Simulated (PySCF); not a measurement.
Gas-phase reaction: 6 GeH2Cl2 → 2 GeCl3 + Cl2 + 4 GeH3Cl

Method: PySCF energies plus ideal-gas RRHO corrections (1 bar). † marks an energy on the PBE0/def2-TZVP geometry and frequencies; other levels use their own. MP2 freezes the core. Open shells (unrestricted): GeCl3 (multiplicity 2); the rest are closed-shell singlets. B3LYP is the form with VWN-RPA correlation. Ge: all electrons, no relativistic terms. GeCl3: computed as isolated molecules; such fragments, hydroxides, amides, oligomers or adducts are transient or little studied in the gas. MP2 isn't extrapolated to the basis-set limit; its ΔH°(298 K) is 590.9 kJ in def2-SVP and 589.1 kJ in def2-TZVPP. The harmonic model lacks anharmonicity and excited electronic states, which grow with temperature; levels with a mode under 35 cm⁻¹ are left out.

| level | ΔE electronic, kJ | ΔH°(298 K), kJ | ΔS°(298 K), J/K | ΔG°(1000 K), kJ |
|---|---|---|---|---|
| B3LYP/def2-TZVP† | 501 | 493 | 145 | 350 |
| M06-2X/def2-TZVP† | 557 | 549 | 145 | 406 |
| MP2/def2-TZVPP† | 597 | 589 | 145 | 447 |
| PBE/def2-SVP | 509 | 502 | 149 | 356 |
| PBE0/def2-QZVP† | 528 | 520 | 145 | 378 |
| PBE0/def2-SVP† | 554 | 546 | 145 | 404 |
| PBE0/def2-TZVP | 532 | 524 | 145 | 382 |
| ωB97X-V/def2-TZVP† | 569 | 561 | 145 | 419 |
ΔH° is lowest at B3LYP/def2-TZVP† and highest at MP2/def2-TZVPP†. No reference value is set beside these.
